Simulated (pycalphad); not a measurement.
CALPHAD calculation (pycalphad, COST 507 light-alloy database (1999)), 1 atm. These are 1990s assessments: newer ones move some temperatures and phases. Amounts are mole fractions of atoms.

**Question.** Give the equilibrium state of Zn-86.5Sn (at.%) at 27 °C.

**Answer.** 
```
T = 300.00 K, P = 101325 Pa, N = 1 mol of atoms
G = -14970 J/mol, H = 61 J/mol, S = 50.11 J/(mol K)  (SER reference)
chemical potentials (J/mol): Zn -12489, Sn -15358
phase             fraction      x(Zn)      x(Sn)
BCT_A5              0.8662     0.0014     0.9986
HCP_ZN              0.1338     1.0000   2.04e-06
```

HCP_ZN is hcp (Zn); BCT_A5 is bct (Sn).
